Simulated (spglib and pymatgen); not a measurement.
SrH₂O₂: a form to analyse

Space group Pnma (No. 62); a = 9.838 Å, b = 3.913 Å, c = 6.011 Å, α = β = γ = 90.00°

```
atom  site  symmetry       x       y       z
----  ----  --------  ------  ------  ------
Sr      4c       .m.  0.1595  0.2500  0.1024
H       4c       .m.  0.0265  0.7500  0.3713
H       4c       .m.  0.4079  0.2500  0.1849
O       4c       .m.  0.1248  0.7500  0.3731
O       4c       .m.  0.3936  0.2500  0.3457
```

Question: List the strongest reflections for Cu Kα radiation (λ = 1.54184 Å).

Answer: Simulated powder pattern, Cu Kα, λ = 1.54184 Å (kinematic, ideal powder, no thermal factors, no anomalous dispersion; the 30 strongest lines at most, above 1 %, up to 2θ = 90°):

| 2θ (°) | d (Å) | I/Imax (%) | hkl |
|---|---|---|---|
| 17.29 | 5.129 | 53 | (101) |
| 18.03 | 4.919 | 18 | (200) |
| 23.37 | 3.807 | 44 | (201) |
| 27.19 | 3.279 | 45 | (011) |
| 28.70 | 3.111 | 100 | (111) |
| 29.16 | 3.062 | 23 | (210) |
| 31.07 | 2.879 | 46 | (301) |
| 31.12 | 2.874 | 26 | (102) |
| 36.53 | 2.460 | 26 | (400) |
| 38.88 | 2.316 | 54 | (112) |
| 39.59 | 2.276 | 12 | (401) |
| 42.13 | 2.145 | 7.7 | (212) |
| 43.46 | 2.082 | 24 | (410) |
| 46.13 | 1.968 | 9.0 | (411) |
| 46.41 | 1.956 | 25 | (020) |
| 47.14 | 1.928 | 63 | (312) |
| 49.10 | 1.856 | 19 | (203) |
| 51.23 | 1.783 | 14 | (013) |
| 52.59 | 1.740 | 9.8 | (221) |
| 54.38 | 1.687 | 22 | (511) |
| 55.85 | 1.646 | 9.2 | (502) |
| 56.90 | 1.618 | 16 | (321) |
| 56.94 | 1.617 | 11 | (122) |
| 60.46 | 1.531 | 10 | (420) |
| 69.86 | 1.346 | 13 | (223) |
| 75.47 | 1.260 | 7.9 | (522) |
| 79.10 | 1.211 | 7.0 | (712) |
| 79.39 | 1.207 | 8.3 | (613) |
| 84.98 | 1.141 | 7.5 | (115) |
| 86.61 | 1.124 | 10 | (332) |

The structure is the DFT-relaxed one (GGA, GGA+U or r2SCAN) of Materials Project entry mp-27425. (spglib and pymatgen; tolerance 0.01 Å.)
